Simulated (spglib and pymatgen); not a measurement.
This cell was written in a non-standard basis with a shifted origin.

```xyz
28
Lattice="-2.3080 0.0000 11.0014 8.2421 -3.2509 0.0000 5.9341 3.2509 11.0014" Properties=species:S:1:pos:R:3 pbc="T T T"
Cs     0.3901     0.1647     3.7455
Cs     5.2596    -0.0258     4.8215
Cs    12.3477     0.0275    10.3222
Cs     7.4782    -0.1630     9.2462
Cs     0.7331    -0.1630    11.3981
Cs     7.8212     0.1647    16.8988
H      3.5287     1.6263    13.0725
H      4.6826     1.6263     7.5718
O      6.3162     1.5177    11.9878
O      4.3982     0.5730     8.1263
O      5.8036     0.1335    14.3289
O      8.9832    -1.5161    14.1572
O     10.1371    -1.7332     8.6566
O      3.8131     0.5730    12.5180
O     -1.2844    -0.1318     8.8282
O      6.9520    -2.0453     6.4112
O      9.4957    -0.1318    11.8162
O     11.4863    -0.5713    13.6270
O      2.4133    -1.2040     8.7325
O      2.4077     0.1335     6.3155
O      9.5013     1.2056    14.2332
O     10.9012    -0.5713    18.0187
O      5.1622     1.7349    17.4885
O      5.7980    -1.2040    11.9119
Se     5.5110     0.2368    12.6908
Se     4.3570     3.0157    18.1915
Se     2.7003     0.2368     7.9536
Se     9.7884    -0.2352    13.4543
```

Q: Determine the space group and list the independent atoms.

A: Monoclinic, point group 2/m, Pearson symbol mS56; the primitive cell holds 28 atoms. Sites, in one of the equivalent choices of origin:

Space group C2/c (No. 15); a = 16.4841 Å, b = 6.5018 Å, c = 11.2409 Å, α = γ = 90.00°, β = 101.85°

```
atom  site  symmetry       x       y       z
----  ----  --------  ------  ------  ------
Cs      4e         2  0.0000  0.7459  0.2500
Cs      8f         1  0.1909  0.2752  0.1522
H       4a        -1  0.0000  0.0000  0.0000
Se      8f         1  0.1154  0.2137  0.4653
O       8f         1  0.1553  0.0167  0.4014
O       8f         1  0.0102  0.1620  0.4496
O       8f         1  0.1540  0.2296  0.6142
O       8f         1  0.1229  0.4353  0.3945
```

The structure is the DFT-relaxed one (GGA, GGA+U or r2SCAN) of Materials Project entry mp-1192732. Analysis: spglib and pymatgen, 0.01 Å.
